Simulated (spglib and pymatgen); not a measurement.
**La₃TlC: one structure**

```
La3TlC
1.0
    5.24077     0.00000     0.00000
    0.00000     5.24077     0.00000
    0.00000     0.00000     5.24077
La Tl C
3 1 1
Direct
  0.50000   0.00000   0.50000
  0.00000   0.50000   0.50000
  0.50000   0.50000   0.00000
  0.00000   0.00000   0.00000
  0.50000   0.50000   0.50000
```

### Question
Compute the reciprocal basis b1, b2, b3 (a_i·b_j = 2π δ_ij).

### Answer
rows in 1/Å:
```
1.1989  0.0000  0.0000
0.0000  1.1989  0.0000
0.0000  0.0000  1.1989
```

Zone volume 1.723 Å⁻³.

### Question
Reduce the Γ-centred 8×8×8 Monkhorst–Pack mesh by symmetry and time reversal: how many points are left?

### Answer
35 of 512.

Coordinates from mp-7159 of the Materials Project (computed, not measured). Analysis: spglib and pymatgen, 0.01 Å.
